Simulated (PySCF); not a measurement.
Gas-phase reaction: 5 GeH4 + 3 GeF2 ⇌ 2 GeHF3 + 3 Ge2H6

Computed with PySCF and rigid-rotor harmonic-oscillator thermochemistry at 1 bar. † marks an energy on the PBE0/def2-TZVP geometry and frequencies; other levels use their own. All species are closed-shell singlets. Ge: all electrons, no relativistic terms. GeHF3: computed as isolated molecules; such fragments, hydroxides, amides, oligomers or adducts are transient or little studied in the gas.

PBE0/def2-SVP† gives ΔH°(298 K) = -205 kJ.

Q: What do LDA/def2-TZVP†, PBE/def2-SVP, PBE/def2-TZVP† give?

A: LDA/def2-TZVP†: -233 kJ; PBE/def2-SVP: -147 kJ; PBE/def2-TZVP†: -129 kJ. For scale, ΔH°(298 K) is -205 kJ at this level, -144 kJ at ωB97M-V/def2-TZVP†, and runs from -247 to -18 kJ over the 19 levels computed.
